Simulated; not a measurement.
A self-consistent single point of BaS (Fm-3m, 2 atoms in the cell) with the unnamed code.

Method of the run: HSE06, default PAW files made with PBE (plane waves; the unnamed code).

```xyz
2
Lattice="0.0000 3.3053 3.3053 3.3053 0.0000 3.3053 3.3053 3.3053 0.0000" Properties=species:S:1:pos:R:3 pbc="T T T"
Ba     0.0000     0.0000     0.0000
S      3.3053     3.3053     3.3053
```

Reference input (self-consistent single point, DFT, PBE0, plane waves, default PAW files made with PBE): basis.ecutwfc = 420 eV; kpoints.mp_grid.grid = 5 5 5; hamiltonian.xc = pbe0; hamiltonian.pseudopotentials = {kind: paw} (the program's default PAW files); scf.occupations.method = gaussian; scf.occupations.width = 0.01 eV. This run's input differs from it in these lines:

Input for the unnamed code:
```diff
@@ -13,3 +13,3 @@
 hamiltonian:
-  xc: pbe0
+  xc: hse06
   pseudopotentials: { kind: paw }
```

Output (repeated stretches shortened):

```
   [... inner SCF lines left out ...]
SCF 1 stopped early in 2 iterations: F = -6855.805994 eV  dr2 = 1.80e-4
Functional: x = pbe(κ = 0.804, μ = 0.2195149727645171) + 0.25 (exact − pbe) at short range (hse, ω = 0.20786987370883472 Å⁻¹), c = pbe(β = 0.06672455060314922); HSE06 as pw.x's `hse` composes it (authors' and Libxc's form: `xc: wpbeh`)
Exchange kernel: α = 0.2500, screened, ω = 0.2079 Å⁻¹, Wigner–Seitz truncation, v(0) = 1046.4966 eV·Å³, q-mesh 5×5×5, nearest image of the exchange supercell L = 23.37 Å, pair-density grid 18×18×18, without the augmentation charges, whose exchange [...]
SCF 2 stopped early in 7 iterations: F = -6861.396927 eV  dr2 = 5.17e-7
hybrid outer 1: dexx = +3.719e-3 eV, tail = 4.69e-6 eV
Exchange kernel: α = 0.2500, screened, ω = 0.2079 Å⁻¹, Wigner–Seitz truncation, v(0) = 1046.4966 eV·Å³, q-mesh 5×5×5, nearest image of the exchange supercell L = 23.37 Å, pair-density grid 18×18×18, without the augmentation charges, whose exchange [...]
SCF 3 converged in 4 iterations: F = -6861.396907 eV  dr2 = 3.60e-10
hybrid outer 2: dexx = +6.668e-8 eV, tail = 1.96e-9 eV, Δε = 7.21e-4 eV (about 1.73e-5 eV left of the loop's levels)
hybrid SCF converged: 2 outer / 11 inner (+2 warm-up), last move |dexx| = 6.67e-8 eV, tail = 1.96e-9 eV
Stability not checked (fock_operator)
Free energy (F): -6861.396907 eV
Frozen-core exchange: fock
Internal energy: -6861.396907 eV  (E = F + TS)
E sigma→0 (E₀):  -6861.396907 eV
Fermi energy:    5.911639 eV
--- Forces (eV/Å), atoms counted from 1 ---
  atom   1  Ba    -0.00000000     0.00000000     0.00000000
  atom   2  S      0.00000000    -0.00000000     0.00000000
--- Stress (GPa, compression-positive) ---
       -3.340309      -0.000000      -0.000000
       -0.000000      -3.340309       0.000000
        0.000000      -0.000000      -3.340309
  P = ⅓ Tr σ = -3.3403 GPa (-33.403 kbar)
  The stress holds the Pulay correction. Without it, at fixed plane waves, as pw.x and ABINIT print it: P = -3.3456 GPa
```

The run converged, with 13 iterations in all over 3 SCF loops. Against the reference run the pressure moves little (-3.38 to -3.34 GPa) and the gap on the mesh goes from 4.039 to 3.346 eV.

The starting cell comes from a database of computed structures (which also holds hypothetical and non-ambient phases and stackings), without a prior relaxation at this level. Its lattice was rescaled by a random factor within 2.5 % of one. With a pressure of about -3 GPa the cell is away from its equilibrium volume at this level. The unnamed code's pressure includes its estimate of the finite-basis (Pulay) stress.

Cost on one core of a shared machine: roughly 50 s.
